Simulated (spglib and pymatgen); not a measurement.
Zr₂Sb in I4/mmm

Space group I4/mmm (No. 139); a = b = 4.132 Å, c = 15.975 Å, α = β = γ = 90.00°

```csv
atom,site,symmetry,x,y,z
Zr,4c,mmm.,0.0000,0.5000,0.0000
Zr,4e,4mm,0.0000,0.0000,0.3224
Sb,4e,4mm,0.0000,0.0000,0.1383
```

The cell is strained by -2 % along [010]; perpendicular directions and fractional coordinates are kept.

What space group results, and how do the sites split?

Orthorhombic, point group mmm (order 8, from 16), Pearson symbol oI12. Geometry alone; nothing is said of energy. Sites in one of the equivalent settings:

Space group Immm (No. 71); a = 4.0495 Å, b = 4.1322 Å, c = 15.9749 Å, α = β = γ = 90.00°

```tsv
atom	site	symmetry	x	y	z
Zr	2d	mmm	0.0000	0.5000	0.0000
Zr	2b	mmm	0.5000	0.0000	0.0000
Zr	4i	mm2	0.0000	0.0000	0.3224
Sb	4i	mm2	0.0000	0.0000	0.1383
```

The structure is the DFT-relaxed one (GGA, GGA+U or r2SCAN) of Materials Project entry mp-31379. Worked out with spglib and pymatgen to 0.01 Å.
